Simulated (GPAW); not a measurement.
# FeCl: one coupling from two orders, and a test

Can a spin model with one coupling foretell the energy of a further order of FeCl?

Main program and level: GPAW 26.7.0; LDA; plane waves with GPAW's PAW setups, scalar-relativistic.

### Step 1. The structure

Symmetry: F-43m, No. 216, cubic system. The conventional cell has a = 5.530 Å, b = 5.530 Å, c = 5.530 Å, α = 90.00°, β = 90.00°, γ = 90.00°. Fe has 4 Cl at 2.39 Å nearest. Cl has 4 Fe at 2.39 Å nearest. invented: CuI (F-43m) with Cl for I, Fe for Cu. Farther neighbours and most contacts between anions are not listed.

The cell is a made-up one and need not be a known phase.

### Step 2. The parallel order

All energies count from this run.

order1.py reads:

```python
import json
import numpy as np
from ase import Atoms
from ase.parallel import paropen, parprint
from gpaw import GPAW

atoms = Atoms(['Fe', 'Cl'],
    cell=[[0.0, 2.765063, 2.765063],
         [2.765063, 0.0, 2.765063],
         [2.765063, 2.765063, 0.0]],
    scaled_positions=[[0.25, 0.25, 0.25],
         [0.0, 0.0, 0.0]],
    pbc=True,
    magmoms=[4.0, 0.0])
atoms.calc = GPAW(mode={'name': 'pw', 'ecut': 550},
    xc='LDA',
    kpts={'size': (6, 6, 6), 'gamma': True},
    occupations={'name': 'fermi-dirac', 'width': 0.15},
    convergence={'density': 1e-05, 'energy': 1e-05},
    maxiter=200,
    symmetry={'tolerance': 1e-4},
    txt='order1.txt')
e = atoms.get_potential_energy(force_consistent=True)
res = {'free_energy': e, 'energy_sigma0': atoms.get_potential_energy(), 'fermi_energy': atoms.calc.get_fermi_level()}
res['moments'] = atoms.get_magnetic_moments().tolist()
res['total'] = atoms.get_magnetic_moment()
parprint('site moments (muB):', np.round(res['moments'], 3))
parprint(f"total moment: {res['total']:.3f} muB")
parprint(f'free energy: {e:.6f} eV')
atoms.calc.write('order1.gpw')
with paropen('results.json', 'w') as f:
    json.dump(res, f)
```

Run with:

```bash
$ OMP_NUM_THREADS=1 mpirun -n 2 gpaw python order1.py > order1.log
```

Numbers of over 12 decimals in the logs are rounded to 6 here.

The log of the run:

```text
site moments (muB): [2.786 0.055]
total moment: 3.045 muB
free energy: -11.805507 eV

--- order1.txt ---
Input parameters:
  mode=PW(ecut=550),
  convergence={'density': 1e-05, 'energy': 1e-05},
  kpts=MonkhorstPack(size=(6, 6, 6), gamma=True),
  maxiter=200,
  occupations=Occupations(name='fermi-dirac', width=0.15),
  symmetry=Symmetry(tolerance=0.0001),
  xc=XC(name='LDA')

Diagonalizing LCAO Hamiltonian
[...]
|          3 |        -1.107 |     1.000 |        -0.638 |     1.000 |
|          4 |         2.887 |     1.000 |         4.675 |     0.982 |
[...]
|          9 |         4.385 |     0.997 |         6.740 |     0.000 |
|         10 |        10.662 |     0.000 |        11.072 |     0.000 |
|         11 |        10.662 |     0.000 |        11.072 |     0.000 |
|         12 |        10.662 |     0.000 |        11.072 |     0.000 |

No gap
No difference between direct/indirect transitions

[key lines of the parts left out:]
Free energy:     -11.805507
Converged in 14 steps
dipole moment: (-23.571428, -23.571428, -23.571428)  # |e|*Ang
Fermi level: 5.275
```

It took 7.1 s on 2 MPI ranks of Intel Xeon 6975P-C (Granite Rapids), shared host; peak memory 0.37 GiB.

Spin moment in the augmentation sphere by atom:

```
atom  spin moment in the augmentation sphere (μB)
 Fe1                                         2.79
 Cl2                                         0.05
```

This step gave:

| Quantity | Value |
| --- | --- |
| magnetization | 3.045 μB |
| final state | ferromagnetic |

After 14 cycles the largest moment stands at 2.79 μB.

### Step 3. The orders used for the fit

The other orders were run with the same settings, on meshes that hold the same points. Free energies (smearing 0.15 eV, its entropy term included) are divided by the number of Fe atoms; q is in fractions of the reciprocal vectors of the first run's cell.

```
              order  atoms   mesh  free energy (eV)  eV per Fe  largest moment (μB)
                F +      2  6×6×6          -11.8055   -11.8055                 2.79
AF q=(0,1/2,1/2) +-      4  6×3×6          -23.2755   -11.6378                 2.59
```

### Step 4. Counting neighbours

With E = −Σ J e_i·e_j over ordered pairs of unit vectors, turning a neighbour from parallel to opposed costs 2J a Fe atom. So an order lies 2 Σ n J over the parallel one, n being the opposed neighbours in each shell.

```
shell  distance (Å)  neighbours  opposed in AF q=(0,1/2,1/2) +-  opposed in AF q=(0,0,1/2) +-
   J1          3.91          12                               8                             6
   J2          5.53           6                               0                             6
```

Only J1 is kept.

### Step 5. Solving

```
2 × 8 × J1 = +167.74 meV    (AF q=(0,1/2,1/2) +-)
J1 = +10.48 meV
```

### Step 6. The test

The couplings now give the orders that were left out:

```
2 × 6 × (+10.48) = +125.76 meV    (AF q=(0,0,1/2) +-)
```

The runs themselves:

```
            order  atoms   mesh  free energy (eV)  eV per Fe  largest moment (μB)  over the parallel order (meV)  foretold (meV)
AF q=(0,0,1/2) +-      4  6×6×3          -23.3637   -11.6818                 2.64                        +123.67         +125.76
```

### Step 7. Mean-field temperature

```
gain of F + over disorder = (12 − 2 × 0) × (+10.48) = 125.8 meV
T = 2 × 125.8 / (3 × 0.08617) = 973 K
```

### Step 8. What came out

```
J1 (Fe–Fe at 3.91 Å)                : 10.5 meV
largest miss on the orders left out : 2.1 meV
mean-field ordering temperature     : 973 K
```

In words: The model misses the order left out by 2.1 meV, 1.2 % of the span of the orders, so it holds on this test. The first dropped shell that the test feels is J2 at 5.53 Å. The site moments spread by 7.1 % over the orders. In a metal couplings reach far, and the mesh was not tested. The couplings are effective ones: further shells with opposed neighbours are folded into them or show in the miss. Mean field overstates the temperature of the model, and classical spins understate it for small quantum spins, by up to the factor (S+1)/S: about 1.7 for a moment of this size. A miss or a match within these factors says little.

[Logs and program files are shortened in this print: banners, set-up blocks, solver, clock and traceback lines can be left out without a mark of their own.]

[Logs are printed without paths, hosts, clocks, repeated set-up lines and the standing remarks that a program may print on its own settings, such as how far it seeks lower states.]

[Hosts, paths, dates, database ids (printed as entryN), source tags and the programs' standing remarks are cut or masked in the printed files.]

[Where a cell is said to come from a database of computed structures, the database is the Materials Project.]
